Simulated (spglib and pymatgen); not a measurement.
Simulated powder pattern, Cu Kα1, λ = 1.54056 Å (kinematic, ideal powder, no thermal factors, no anomalous dispersion; the 14 strongest lines at most, above 1 %, up to 2θ = 90°):

| 2θ (°) | I/Imax (%) |
|---|---|
| 6.38 | 100 |
| 12.78 | 16 |
| 32.32 | 4.6 |
| 33.48 | 9.3 |
| 34.12 | 12 |
| 35.98 | 14 |
| 38.90 | 44 |
| 39.02 | 8.5 |
| 42.70 | 7.9 |
| 52.34 | 7.4 |
| 59.86 | 8.9 |
| 70.60 | 6.9 |
| 73.71 | 6.6 |
| 73.79 | 7.9 |

Problem. Which structure gives this pattern?
(A) TaTiAlC, P-3m1 (No. 164), a = b = 3.0878 Å, c = 13.8384 Å, α = β = 90.00°, γ = 120.00°
(B) Ti3Nb(AlC)2, P3m1 (No. 156), a = b = 3.0679 Å, c = 13.8613 Å, α = β = 90.00°, γ = 120.00°
(C) TiNb3(AlC)2, P3m1 (No. 156), a = b = 3.1181 Å, c = 13.8607 Å, α = β = 90.00°, γ = 120.00°

Solution. A, TaTiAlC, P-3m1 (No. 164), a = b = 3.0878 Å, c = 13.8384 Å, α = β = 90.00°, γ = 120.00°

Other candidates: Ti3Nb(AlC)2, DFT-relaxed, Materials Project mp-1217102; TiNb3(AlC)2, DFT-relaxed, Materials Project mp-1216715.

The structure is the DFT-relaxed one (GGA, GGA+U or r2SCAN) of Materials Project entry mp-1217909. By spglib and pymatgen, symprec 0.01 Å.
